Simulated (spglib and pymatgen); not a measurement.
```yaml
crystal:
  lattice:
    - [8.88261, -1.71604, 0.00000]
    - [8.88261, 1.71604, 0.00000]
    - [-2.22692, 0.00000, 8.63827]
  atoms:
    - { symbol: Ti, position: [0.79364, 0.79364, 0.14930] }
    - { symbol: Ti, position: [0.20752, 0.20752, 0.85142] }
    - { symbol: Ti, position: [0.50017, 0.50017, 0.50150] }
    - { symbol: Ti, position: [0.16421, 0.16421, 0.49317] }
    - { symbol: Ti, position: [0.83734, 0.83734, 0.50883] }
    - { symbol: In, position: [0.00692, 0.00692, 0.01453] }
    - { symbol: S, position: [0.25884, 0.25884, 0.33206] }
    - { symbol: S, position: [0.74218, 0.74218, 0.66944] }
    - { symbol: S, position: [0.92465, 0.92465, 0.33703] }
    - { symbol: S, position: [0.07642, 0.07642, 0.66449] }
    - { symbol: S, position: [0.58838, 0.58838, 0.32918] }
    - { symbol: S, position: [0.41209, 0.41209, 0.67224] }
    - { symbol: S, position: [0.66207, 0.66207, 0.99768] }
    - { symbol: S, position: [0.33880, 0.33880, 0.00402] }
```

Task: Give the reciprocal lattice vectors (with 2π) and the volume of the Brillouin zone.

Result: rows in 1/Å:
```
 0.3537  -1.8307   0.0912
 0.3537   1.8307   0.0912
 0.0000   0.0000   0.7274
```

Zone volume 0.9419 Å⁻³.

Task: Reduce the Γ-centred 14×14×6 Monkhorst–Pack mesh by symmetry and time reversal: how many points are left?

Result: 324 of 1176.

Structure: Materials Project mp-1217241, relaxed with DFT. Worked out with spglib and pymatgen to 0.01 Å.
